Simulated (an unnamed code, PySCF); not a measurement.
Process, species as SMILES: C=C([CH2-])CCC -> C[CH-]/C=C\CC
Each molecule is optimised on its own at B3LYP-D3(BJ)/def2-TZVP (unnamed code), one conformer each, not searched for the lowest.

Wanted: isomerisation energy (0 K, with B3LYP-D3(BJ) harmonic zero-point energies from PySCF), in kcal/mol. Valence correlation only, unless marked. No spin-orbit coupling. No relativistic terms. Anions need diffuse functions: aug- sets have them; def2-D sets add few; the other sets have none. CBS marks a two-point X^-3 extrapolation of the correlation energy; Hartree-Fock from the larger set. [CCSD(T)-MP2]/basis is that difference in the basis named.

| level | program | isomerisation energy (kcal/mol) | minus last row |
|---|---|---|---|
| HF/aug-cc-pVQZ | unnamed code | 4.1 | 1.7 |
| BLYP-D3(BJ)/def2-TZVPD | unnamed code + dftd3 | -0.6 | -3.0 |
| B3LYP-D3(BJ)/def2-TZVPD | unnamed code + dftd3 | 0.6 | -1.8 |
| LC-wPBE-D3(BJ)/def2-TZVPD | unnamed code + dftd3 | 2.2 | -0.2 |
| MP2/cc-pwCVTZ | unnamed code | 0.5 | -1.9 |
| RI-MP2/CBS(aug-cc-pVTZ,aug-cc-pVQZ) | unnamed code | 2.0 | -0.4 |
| RI-MP2/CBS(aug-cc-pVTZ,aug-cc-pVQZ)+[CCSD(T)-MP2]/aug-cc-pVTZ | unnamed code | 2.4 | 0.0 |
